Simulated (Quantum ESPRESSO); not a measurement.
Band structure of Sr3CdO4 (P1, 8 atoms in the cell).

```xyz
8
Lattice="5.0624 0.0000 0.0000 0.0000 5.0624 0.0000 0.0000 0.0000 5.0624" Properties=species:S:1:pos:R:3 pbc="T T T"
Sr     2.5385    -0.0074     2.5482
Sr     0.0219     2.5829     2.5424
Sr     2.5265     2.5494    -0.0108
Cd    -0.0372     0.0583     0.0290
O      2.5294     2.4560     2.5242
O      2.5684    -0.0366     0.0013
O     -0.0268     2.5076     0.0122
O      0.0040     0.0146     2.4781
```

Computed with LDA (PZ), GBRV 1.5 ultrasoft (LDA) pseudopotentials (plane waves; Quantum ESPRESSO).

Settings: ecutwfc = 40 Ry; ecutrho = 200 Ry; occupations = fixed; potentials = {Sr: sr_lda_v1.uspp.F.UPF, Cd: cd_lda_v1.uspp.F.UPF, O: o_lda_v1.2.uspp.F.UPF}; K_POINTS = automatic 3 3 3 0 0 0; nbnd = 39; conv_thr = 1e-10 Ry; mixing_beta = 0.3.

The starting cell comes from a database of computed structures (which also holds hypothetical and non-ambient phases and stackings), without a prior relaxation at this level. Its atoms were displaced at random from the sites of space group no. 221.

**Question.** Predict the gap along the standard path and the places of the band edges.

**Answer.** The gap along the path is 0.48 eV, from M to Γ; the smallest direct gap on it is 0.52 eV.

Levels in eV from the top of the valence band on the SCF mesh, bands 30 to 37:
```csv
point,30,31,32,33,34,35,36,37
Γ,-0.21,-0.01,-0.01,0.00,0.52,4.01,4.03,4.03
X,-0.30,-0.28,-0.11,-0.10,3.03,4.42,5.42,5.83
M,-0.39,-0.37,-0.30,0.04,4.38,5.73,5.77,5.78
R,-1.09,-1.08,-0.05,-0.04,5.23,5.81,5.83,5.93
```
